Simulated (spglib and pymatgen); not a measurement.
# EuAgBi structure problem

A powder of EuAgBi is hexagonal.

Simulated powder pattern, Cu Kα1, λ = 1.54056 Å (kinematic, ideal powder, no thermal factors, no anomalous dispersion; the 18 strongest lines at most, above 1 %, up to 2θ = 90°):

| 2θ (°) | I/Imax (%) |
|---|---|
| 21.33 | 11 |
| 23.53 | 12 |
| 30.06 | 100 |
| 36.69 | 68 |
| 38.75 | 3.6 |
| 42.83 | 11 |
| 43.44 | 14 |
| 44.05 | 2.6 |
| 48.14 | 27 |
| 58.13 | 36 |
| 62.01 | 26 |
| 66.07 | 12 |
| 70.30 | 2.6 |
| 71.48 | 8.4 |
| 78.02 | 7.6 |
| 82.43 | 13 |
| 83.14 | 5.7 |
| 85.81 | 11 |

Problem. Assign Miller indices and find the cell.

Solution. Centring P, a = 4.8948 Å, b = 4.8948 Å, c = 8.3251 Å, α = 90.00°, β = 90.00°, γ = 120.00°. Lines: 21.33° (0002), 23.53° (1 0 -1 1), 30.06° (1 0 -1 2), 36.69° (1 1 -2 0), 38.75° (1 0 -1 3), 42.83° (1 1 -2 2), 43.44° (0004), 44.05° (2 0 -2 1), 48.14° (2 0 -2 2), 58.13° (1 1 -2 4), 62.01° (2 1 -3 2), 66.07° (3 0 -3 0), 70.30° (3 0 -3 2), 71.48° (1 0 -1 6), 78.02° (2 2 -4 0), 82.43° (3 0 -3 4), 83.14° (2 0 -2 6), 85.81° (3 1 -4 2). The structure behind the pattern has space group P6₃/mmc (No. 194); the lines alone need not fix it.

Coordinates from mp-23378 of the Materials Project (computed, not measured). (spglib and pymatgen; tolerance 0.01 Å.)
